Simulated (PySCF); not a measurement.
Gas-phase reaction: 2 C₃H₄ (allene) = C₄H₆ (butadiene) + C₂H₂ (acetylene)

Computed with PySCF and rigid-rotor harmonic-oscillator thermochemistry at 1 bar. The comparison is the NASA 1993 polynomial table, which mixes measured and estimated data. † marks an energy on the PBE0/def2-TZVP geometry and frequencies; other levels use their own. MP2 freezes the core. 6-31G* has spherical d functions here. All species are closed-shell singlets. MP2 isn't extrapolated to the basis-set limit; its ΔH°(298 K) is -54.3 kJ in def2-SVP and -51.2 kJ in def2-TZVPP. The harmonic model lacks anharmonicity and excited electronic states, which grow with temperature; levels with a mode under 35 cm⁻¹ are left out. Internal rotation in C₄H₆ (butadiene) is treated as a harmonic vibration of one conformer, which makes the entropy rough.

log10 K (1 bar standard state):

| T (K) | table | HF/6-31G* | HF/def2-TZVP† | M06-2X/def2-TZVP† | MP2/def2-TZVPP† |
|---|---|---|---|---|---|
| 500 | 4.2 | 3.2 | 3.4 | 1.8 | 4.9 |
| 1000 | 2.1 | 1.4 | 1.5 | 0.7 | 2.3 |
| 1400 | 1.6 | 1.0 | 1.1 | 0.5 | 1.6 |
| 1600 | 1.4 | 0.8 | 0.9 | 0.4 | 1.4 |
| 2500 | 1.1 | 0.5 | 0.5 | 0.2 | 0.9 |
Ten kJ in ΔG° is worth 1.04 decades in K at 500 K and 0.21 at 2500 K.
